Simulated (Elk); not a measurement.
## Collinear magnetic orders of GdSiRu with Elk

A self-consistent run ends on one state, which hangs on the start. Several orders of GdSiRu are started in Elk and their energies compared.

Calculated with Elk 11.2.3 (patched build); PBE with U = 6.00 eV on Gd f; all-electron APW+lo, Dirac cores, scalar-relativistic bands.

**What experiment says.**

“Experimental and theoretical investigations on magnetic and related properties of ErRuSi” (2014, arxiv:1411.4391) quotes from earlier work for GdRuSi, tetragonal CeFeSi type (earlier literature sample): moment (saturation moment) 6.4 μB [Literature value quoted in a comparison table; measurement temperature and field not given].

### Step 1. The starting structure

It takes space group P4/nmm (No. 129, tetragonal). The conventional cell has a = 4.173 Å, b = 4.173 Å, c = 6.586 Å, α = 90.00°, β = 90.00°, γ = 90.00°. Nearest to Gd lie 4 Ru at 2.97 Å and 6 Si at 3.10 to 3.32 Å. Nearest to Si lie 4 Ru at 2.38 Å and 6 Gd at 3.10 to 3.32 Å. Nearest to Ru lie 4 Si at 2.38 Å and 4 Ru at 2.95 Å and 4 Gd at 2.97 Å. Farther neighbours are not listed.

### Step 2. Run 1 (ferro ++)

The parallel start comes first: it fits the smallest cell, keeps the most symmetry and shows whether parallel moments form. A Hubbard term is added for the open shell, at a value in common use.

The last three numbers of an atom's line are a seed field in its sphere. It points against the wanted moment and shrinks by the factor reducebf each loop.

Input file elk.in:

```
tasks
  0
  33
  73

xctype
  20

rgkmax
  7.0

nempty
  8

swidth
  0.001837

reducebf
  0.6

epsengy
  1e-05

maxscl
  100

lmaxi
  3

lmaxo
  10

lmaxapw
  10

spinpol
  .true.

sppath
  './'

avec
  7.88582711806 0.00000000000 0.00000000000
  0.00000000000 7.88582711806 0.00000000000
  0.00000000000 0.00000000000 12.44573625679

atoms
  3
  'Gd.in'
  2
  0.5000000000 0.0000000000 0.6790000000   0.000000 0.000000 -0.500000
  0.0000000000 0.5000000000 0.3210000000   0.000000 0.000000 -0.500000
  'Si.in'
  2
  0.5000000000 0.0000000000 0.1750000000   0.000000 0.000000 0.000000
  0.0000000000 0.5000000000 0.8250000000   0.000000 0.000000 0.000000
  'Ru.in'
  2
  0.0000000000 0.0000000000 0.0000000000   0.000000 0.000000 0.000000
  0.5000000000 0.5000000000 0.0000000000   0.000000 0.000000 0.000000

ngridk
  8 8 8

dft+u
  1 1
  1 3 0.220496 0.000000

plot3d
  0 0 0
  1 0 0
  0 1 0
  0 0 1
  21 21 33
```

Launch:

```bash
$ OMP_NUM_THREADS=16 elk
```

Numbers of over 12 decimals in the logs are rounded to 6 here.

Log:

```text
Warning(init1): few empty states an atom for a second variation :    8.000000000
 they are its basis, with spin, DFT+U, afieldc (12 by default), in Hartree-Fock and RDMFT; 30 and more for pressures
Warning(gndstate): core states of species 2 leak from the muffin-tin :   0.3041262731E-02

--- INFO.OUT ---
┌─────────────────────────┐
│ Elk code version 11.2.3 │
└─────────────────────────┘

All units are atomic (Hartree, Bohr, etc.)

┌─────────────────────────────────────────────────┐
│ Ground-state run starting from atomic densities │
└─────────────────────────────────────────────────┘

Lattice vectors :
   7.885827118       0.000000000       0.000000000
   0.000000000       7.885827118       0.000000000
   0.000000000       0.000000000       12.44573626

Reciprocal lattice vectors :
  0.7967693449       0.000000000       0.000000000
   0.000000000      0.7967693449       0.000000000
   0.000000000       0.000000000      0.5048464131

Unit cell volume      :    773.9539069
Brillouin zone volume :   0.3204973981

Muffin-tin inner radius fraction :   0.1000000000E-01

Nuclei treated as point charges

Species : 1 (Gd)
 parameters loaded from : Gd.in
 name : gadolinium
 nuclear charge    :   -64.00000000
 electronic charge :    64.00000000
 atomic mass :    286649.2145
 muffin-tin radius :    2.800000000
 number of radial points in muffin-tin :   1393
 inner part over the whole radius :   0.9992705866E-02
 number on inner part of muffin-tin    :    998
 approximate nuclear radius :   0.9600684756E-04
 number of mesh points to nuclear radius :    511
 atomic positions (lattice), magnetic fields (Cartesian) :
  1 :   0.25000000  0.25000000  0.17900000    0.00000000  0.00000000 -0.50000000
  2 :  -0.25000000 -0.25000000 -0.17900000    0.00000000  0.00000000 -0.50000000

Species : 2 (Si)
 parameters loaded from : Si.in
 name : silicon
 nuclear charge    :   -14.00000000
 electronic charge :    14.00000000
 atomic mass :    51196.73458
 muffin-tin radius :    2.041633004
 number of radial points in muffin-tin :    793
 inner part over the whole radius :   0.9934368366E-02
 number on inner part of muffin-tin    :    552
 approximate nuclear radius :   0.5963282101E-04
 number of mesh points to nuclear radius :    247
 atomic positions (lattice), magnetic fields (Cartesian) :
  1 :   0.25000000  0.25000000 -0.32500000    0.00000000  0.00000000  0.00000000
  2 :  -0.25000000 -0.25000000  0.32500000    0.00000000  0.00000000  0.00000000

Species : 3 (Ru)
 parameters loaded from : Ru.in
 name : ruthenium
 nuclear charge    :   -44.00000000
 electronic charge :    44.00000000
 atomic mass :    184239.3393
 muffin-tin radius :    2.412839005
 number of radial points in muffin-tin :   1193
 inner part over the whole radius :   0.9913145530E-02
 number on inner part of muffin-tin    :    847
 approximate nuclear radius :   0.8462081736E-04
 number of mesh points to nuclear radius :    424
 atomic positions (lattice), magnetic fields (Cartesian) :
  1 :  -0.25000000  0.25000000  0.50000000    0.00000000  0.00000000  0.00000000
  2 :   0.25000000 -0.25000000  0.50000000    0.00000000  0.00000000  0.00000000

Total number of atoms per unit cell :    6
Total muffin-tin volume :    372.8786901
 ratio of muffin-tin to unit cell volume :   0.4817841047

Spin treatment :
 spin-polarised
 global magnetic field (Cartesian) :    0.000000000       0.000000000       0.000000000
 collinear magnetisation in z-direction

Number of Bravais lattice symmetries :   16
Number of crystal symmetries         :   16
Crystal has inversion symmetry
Real symmetric eigensolver will be used

k-point grid :      8     8     8
k-point offset :    0.000000000       0.000000000       0.000000000
k-point set is reduced with full crystal symmetry group
Total number of k-points :       75

Muffin-tin radius times maximum |G+k| :    7.000000000
 using average radius
Maximum |G+k| for APW functions       :    2.894766149
Maximum (1/2)|G+k|²                   :    4.189835528
Maximum |G| for potential and density :    12.00000000
Constant for pseudocharge density :    8
 order of it for each species :   15  15  15
 order of it for pair densities of each species (exact exchange by exxq0 0: 19) :   13   5  10
Radial integration step length :    1

G-vector grid sizes :     32    32    48
Number of G-vectors :    22555

Maximum angular momentum used for
 APW functions            :   10
 outer part of muffin-tin :   10
 inner part of muffin-tin :    3

Total nuclear charge    :   -244.0000000
Total core charge       :    168.0000000
Total valence charge    :    76.00000000
Total excess charge     :    0.000000000
Total electronic charge :    244.0000000

Effective Wigner radius, rₛ :   0.9114766632

Number of empty states         :     48
Total number of valence states :    174
Total number of core states    :    168

Third-order local-orbitals added for an l without core states : T
Total number of local-orbitals :    112

Exchange-correlation functional :     20     0     0
 Perdew-Burke-Ernzerhof, Phys. Rev. Lett. 77, 3865 (1996)
 gradient requirement :    1
 generalised gradient approximation (GGA)

DFT+U calculation
 fully localised limit (FLL)
 see Phys. Rev. B 52, R5467 (1995)
 species : 1 (Gd), l = 3, U =   0.22049600, J =   0.00000000

Smearing type :    3
 Fermi-Dirac
Smearing width :   0.1837000000E-02
Effective electronic temperature (K) :    580.0787206

Mixing type :    3
 Broyden mixing, J. Phys. A: Math. Gen. 17, L317 (1984)

Kohn-Sham potential initialised from atomic data

┌──────────────────────────────┐
│ Self-consistent loop started │
└──────────────────────────────┘

┌─────────────────┐
│ Loop number : 1 │
└─────────────────┘

Energies :
 Fermi                       :     0.221555
 sum of occupied eigenvalues :     -19625.037454536
 electron kinetic            :      34604.502647259
 core electron kinetic       :      33918.393883908
 Coulomb                     :     -66001.468600561
 Coulomb potential           :     -53163.663566512
 nuclear-nuclear             :     -3127.5332821476
 electron-nuclear            :     -72656.023453489
 Hartree                     :      9782.0881350764
 Madelung                    :     -39419.636817305
 xc potential                :     -1064.7396136246
 xc effective B-field        :     -1.305439
 external B-field            :      0.000000
 exchange                    :     -796.86908180229
 correlation                 :     -13.125748223354
 DFT+U                       :      1.525273
 electron entropic           :    -0.15243214725473E-02
 total energy                :     -32205.437034242
 (external B-field energy excluded from total)

[...]
Coulomb                     :     -65999.525382040
 Coulomb potential           :     -53168.077893836
 nuclear-nuclear             :     -3127.5332821476
 electron-nuclear            :     -72647.740059015
 Hartree                     :      9775.7479591227
 Madelung                    :     -39415.486435122
 xc potential                :     -1063.7136989089
 xc effective B-field        :     -1.364600
 external B-field            :      0.000000
 exchange                    :     -796.74419957507
 correlation                 :     -13.120937028616
 DFT+U                       :      1.531497
 electron entropic           :    -0.10707860856730E-02
 total energy                :     -32201.329448493
 (external B-field energy excluded from total)

Density of states at Fermi energy :    96.22481838
 (states/Hartree/unit cell)

Estimated indirect band gap :   0.2115866681E-03
 from k-point 10 to k-point 55
Estimated direct band gap   :   0.3368087332E-02
 at k-point 4

Charges :
 core                        :    168.0000000
 valence                     :    76.00000000
 interstitial                :    10.87823739
 muffin-tins (core leakage)
  species : 1 (Gd)
   atom 1                    :    61.93688437     (  0.1001824968E-04)
   atom 2                    :    61.93688437     (  0.1001824968E-04)
  species : 2 (Si)
   atom 1                    :    12.16643780     (  0.3133423432E-02)
   atom 2                    :    12.16643780     (  0.3133423432E-02)
  species : 3 (Ru)
   atom 1                    :    42.45755913     ( -0.1315238514E-06)
   atom 2                    :    42.45755913     ( -0.1315238514E-06)
 total in muffin-tins        :    233.1217626
 total calculated charge     :    243.9937226
 total charge                :    244.0000000
 error                       :   0.6277360579E-02

Moments :
 interstitial                :   0.3864213551
 muffin-tins
  species : 1 (Gd)
   atom 1                    :    7.115650763
   atom 2                    :    7.115650763
  species : 2 (Si)
   atom 1                    :  -0.7493450333E-02
   atom 2                    :  -0.7493450333E-02
  species : 3 (Ru)
   atom 1                    :   0.6033339412E-02
   atom 2                    :   0.6033339412E-02
 total in muffin-tins        :    14.22838130
 total moment                :    14.61480266

RMS change in Kohn-Sham potential (target) :    2.414347221     (  0.1000000000E-05)
Absolute change in total energy (target)   :    4.107585749     (  0.1000000000E-04)

[... loops 3 to 24 left out ...]

┌──────────────────┐
│ Loop number : 25 │
└──────────────────┘

Energies :
 Fermi                       :     0.337433
 sum of occupied eigenvalues :     -19605.520300020
 electron kinetic            :      34613.234438181
 core electron kinetic       :      33918.984858152
 Coulomb                     :     -66009.293549883
 Coulomb potential           :     -53160.796912439
 nuclear-nuclear             :     -3127.5332821476
 electron-nuclear            :     -72675.127766310
 Hartree                     :      9793.3674985740
 Madelung                    :     -39428.895093664
 xc potential                :     -1056.5608894014
 xc effective B-field        :     -1.396936
 external B-field            :      0.000000
 exchange                    :     -797.37952221073
 correlation                 :     -13.119644668548
 DFT+U                       :      1.533546
 electron entropic           :    -0.10415273540247E-02
 total energy                :     -32205.025774337
 (external B-field energy excluded from total)

Density of states at Fermi energy :    94.21997214
 (states/Hartree/unit cell)

Estimated indirect band gap :   0.1099976203E-03
 from k-point 51 to k-point 59
Estimated direct band gap   :   0.7998104253E-03
 at k-point 46

Charges :
 core                        :    168.0000000
 valence                     :    76.00000000
 interstitial                :    10.59092546
 muffin-tins (core leakage)
  species : 1 (Gd)
   atom 1                    :    62.10367559     (  0.9713067655E-05)
   atom 2                    :    62.10367559     (  0.9713067655E-05)
  species : 2 (Si)
   atom 1                    :    11.94522779     (  0.3041262699E-02)
   atom 2                    :    11.94522779     (  0.3041262699E-02)
  species : 3 (Ru)
   atom 1                    :    42.65563389     ( -0.1424554981E-06)
   atom 2                    :    42.65563389     ( -0.1424554981E-06)
 total in muffin-tins        :    233.4090745
 total calculated charge     :    243.9939067
 total charge                :    244.0000000
 error                       :   0.6093312862E-02

Moments :
 interstitial                :   0.7503647160
 muffin-tins
  species : 1 (Gd)
   atom 1                    :    7.269816908
   atom 2                    :    7.269816908
  species : 2 (Si)
   atom 1                    :  -0.2008817572E-01
   atom 2                    :  -0.2008817572E-01
  species : 3 (Ru)
   atom 1                    :  -0.4021977475E-02
   atom 2                    :  -0.4021977475E-02
 total in muffin-tins        :    14.49141351
 total moment                :    15.24177822

RMS change in Kohn-Sham potential (target) :   0.9914596467E-07 (  0.1000000000E-05)
Absolute change in total energy (target)   :   0.1002408681E-05 (  0.1000000000E-04)

Convergence targets achieved

┌──────────────────┐
│ Loop number : 26 │
└──────────────────┘

Energies :
 Fermi                       :     0.337433
 sum of occupied eigenvalues :     -19605.520290575
 electron kinetic            :      34613.234439419
 core electron kinetic       :      33918.984862457
 Coulomb                     :     -66009.293540921
 Coulomb potential           :     -53160.796923904
 nuclear-nuclear             :     -3127.5332821476
 electron-nuclear            :     -72675.127736447
 Hartree                     :      9793.3674776728
 Madelung                    :     -39428.895078969
 xc potential                :     -1056.5608696511
 xc effective B-field        :     -1.396936
 external B-field            :      0.000000
 exchange                    :     -797.37952155258
 correlation                 :     -13.119644651216
 DFT+U                       :      1.533546
 electron entropic           :    -0.10415253934795E-02
 total energy                :     -32205.025763457
 (external B-field energy excluded from total)

Density of states at Fermi energy :    94.21975367
 (states/Hartree/unit cell)

Estimated indirect band gap :   0.1099763035E-03
 from k-point 51 to k-point 59
Estimated direct band gap   :   0.7995638824E-03
 at k-point 46

Charges :
 core                        :    168.0000000
 valence                     :    76.00000000
 interstitial                :    10.59092580
 muffin-tins (core leakage)
  species : 1 (Gd)
   atom 1                    :    62.10367595     (  0.9713068657E-05)
   atom 2                    :    62.10367595     (  0.9713068657E-05)
  species : 2 (Si)
   atom 1                    :    11.94522782     (  0.3041262731E-02)
   atom 2                    :    11.94522782     (  0.3041262731E-02)
  species : 3 (Ru)
   atom 1                    :    42.65563333     ( -0.1424548550E-06)
   atom 2                    :    42.65563333     ( -0.1424548550E-06)
 total in muffin-tins        :    233.4090742
 total calculated charge     :    243.9939067
 total charge                :    244.0000000
 error                       :   0.6093312919E-02

Moments :
 interstitial                :   0.7503675698
 muffin-tins
  species : 1 (Gd)
   atom 1                    :    7.269817931
   atom 2                    :    7.269817931
  species : 2 (Si)
   atom 1                    :  -0.2008767903E-01
   atom 2                    :  -0.2008767903E-01
  species : 3 (Ru)
   atom 1                    :  -0.4024034757E-02
   atom 2                    :  -0.4024034757E-02
 total in muffin-tins        :    14.49141244
 total moment                :    15.24178000

┌──────────────────────────────┐
│ Self-consistent loop stopped │
└──────────────────────────────┘

Warning : core states of species 2 leak from the muffin-tin :   0.3041262731E-02

Wrote STATE.OUT
```

Run time: 22 min. Hardware: 16 threads of Arm Neoverse V1, shared host; peak memory 3.3 GiB; 4.4 h of CPU time.

Spin moment in the muffin-tin sphere by atom:

| atom | spin moment in the muffin-tin sphere (μB) |
| --- | --- |
| Gd1 | 7.27 |
| Gd2 | 7.27 |
| Si3 | -0.02 |
| Si4 | -0.02 |
| Ru5 | 0.00 |
| Ru6 | 0.00 |

Numbers from this step:

- density of states at the Fermi level: 3.463 states/eV/cell
- moment between the spheres: 0.7504 μB
- magnetization: 15.24 μB
- final state: ferromagnetic

After 26 cycles the largest moment stands at 7.27 μB.

(Part 1 of 2 ends here.)

[Logs and program files are shortened in this print: banners, set-up blocks, solver, clock and traceback lines can be left out without a mark of their own.]

[Logs are printed without paths, hosts, clocks, repeated set-up lines and the standing remarks that a program may print on its own settings, such as how far it seeks lower states.]

[Hosts, paths, dates, database ids (printed as entryN), source tags and the programs' standing remarks are cut or masked in the printed files.]

[Where a cell is said to come from a database of computed structures, the database is the Materials Project.]
